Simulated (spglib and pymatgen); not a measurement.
# K$_{2}$S$_{2}$O$_{7}$ structure problem

This cell was written in a non-standard basis with a shifted origin.

```xyz
22
Lattice="-12.4465 5.9298 0.7202 3.5008 -4.2387 -4.5281 -3.0570 -6.1154 -2.4787" Properties=species:S:1:pos:R:3 pbc="T T T"
K     -8.4560     0.4952    -2.2626
K     -1.6031    -1.2102    -2.1122
K      1.8684    -2.6756    -2.7782
K     -4.9845    -0.9702    -2.9287
O     -8.4713    -3.7405    -4.0154
O    -11.3537     0.6461    -2.7442
O     -6.5024    -5.0635    -4.2168
O     -6.6334    -3.4824    -2.3677
O     -9.2835    -2.1247    -2.3317
O     -6.3213    -2.6802    -4.6145
O     -3.0112    -4.8134    -5.1519
O    -10.7374    -3.0121    -4.0552
O     -0.3610    -6.1711    -5.1878
O    -13.0860    -0.9763    -2.1935
O     -3.3232    -5.6156    -2.9050
O     -3.1421    -3.2323    -3.3028
O     -9.0051    -1.3897    -4.6058
O     -1.1733    -4.5553    -3.5041
S     -0.1904    -5.8444    -3.7874
S     -2.8012    -4.5569    -3.7439
S     -9.4541    -2.4515    -3.7321
S     -6.8433    -3.7389    -3.7757
```

Task: What is the symmetry of this crystal? Give space group, standard cell and sites.

Result: Monoclinic, point group 2/m, Pearson symbol mS44; the primitive cell holds 22 atoms. Sites, in one of the equivalent choices of origin:

Space group C2/c (No. 15); a = 12.2482 Å, b = 7.2723 Å, c = 7.2622 Å, α = 90.00°, β = 93.92°, γ = 90.00°

| atom | site | symmetry | x | y | z |
|---|---|---|---|---|---|
| K | 8f | 1 | 0.3531 | 0.1470 | 0.1419 |
| S | 8f | 1 | 0.1032 | 0.1797 | 0.3621 |
| O | 8f | 1 | 0.1688 | 0.0256 | 0.4257 |
| O | 8f | 1 | 0.1528 | 0.2930 | 0.2267 |
| O | 8f | 1 | 0.0573 | 0.7125 | 0.0054 |
| O | 4e | 2 | 0.0000 | 0.0742 | 0.2500 |

The structure is the DFT-relaxed one (GGA, GGA+U or r2SCAN) of Materials Project entry mp-562102. Worked out with spglib and pymatgen to 0.01 Å.
